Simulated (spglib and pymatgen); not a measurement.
Space group P4/mcc (No. 124); a = b = 6.2529 Å, c = 4.9694 Å, α = β = γ = 90.00°

```
atom  site  symmetry       x       y       z
----  ----  --------  ------  ------  ------
Nb      8m       m..  0.1553  0.3369  0.0000
Si      2c       422  0.5000  0.5000  0.2500
Ni      2a       422  0.0000  0.0000  0.2500
```

Problem. Do the factor-group analysis of the Γ-point phonons.

Solution. Point group 4/mmm, 12 atoms in the primitive cell, 36 modes. Γ = 2A1g + 4A2g + 2B1g + 2B2g + 4Eg + A1u + 3A2u + B1u + B2u + 6Eu. Acoustic: A2u + Eu. IR active: 2A2u + 5Eu. Raman active: 2A1g + 2B1g + 2B2g + 4Eg. Silent: 4A2g + A1u + B1u + B2u. (Labels as in phonopy's character tables, standard setting.)

Problem. Which tensor components does the point group allow?

Solution. 
| Property | Result |
|---|---|
| Point group | 4/mmm |
| Centre of inversion | yes |
| Chiral (Sohncke) group | no |
| Spontaneous polarisation | forbidden |
| Dielectric tensor | 2 independent; non-zero ε11, ε22, ε33 |
| Piezoelectric tensor | all zero |
| Elastic tensor | 6 independent; non-zero C11, C12, C13, C22, C23, C33, C44, C55, C66 |

(Cartesian frame: a along x, b in the xy plane; Voigt indices.)

Coordinates from mp-22396 of the Materials Project (computed, not measured). Analysis: spglib and pymatgen, 0.01 Å.
